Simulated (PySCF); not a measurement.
Gas-phase reaction: 3 SiH₂F₂ = 2 SiF₃ + SiH₄ + H₂

Method: PySCF energies (xtb for GFN2) plus ideal-gas RRHO corrections (1 bar). The comparison is the NASA 1993 polynomial table, which mixes measured and estimated data. After a fit of one offset per element over all species, the range-separated, M06-2X, PBE0/def2-QZVP and CCSD(T)/def2-TZVPP enthalpies, where run, lie to one side of the table for SiH₂F₂ (+16 kJ/mol), SiF₃ (+99 kJ/mol): a fault of the table's entry, another state or a shared error of the levels is possible; this was not checked at source. † marks an energy on the PBE0/def2-TZVP geometry and frequencies; other levels use their own. Open shells (unrestricted): SiF₃ (multiplicity 2); the rest are closed-shell singlets. GFN2 has no spin-polarisation term. B3LYP is the form with VWN-RPA correlation. For this reaction the table lies outside the span of B3LYP, CCSD(T), M06-2X, MP2, PBE0, r2SCAN, ωB97M-V, ωB97X-V in their largest bases here; which side is off was not settled. The table's entry may be an old estimate for SiH₂F₂, SiF₃ (not checked at source).

```
level              ΔH°(298 K), kJ
-----------------  --------------
table                       236.0
B3LYP/def2-TZVP†            341.8
GFN2-xTB               (withheld)
PBE/def2-TZVP†              317.2
r2SCAN/def2-TZVP†      (withheld)
LDA/def2-TZVP†         (withheld)
```

### Question
What belongs in the gaps?

### Answer

- GFN2-xTB, ΔH°(298 K), kJ: 610.7
- r2SCAN/def2-TZVP†, ΔH°(298 K), kJ: 319.8
- LDA/def2-TZVP†, ΔH°(298 K), kJ: 355.8
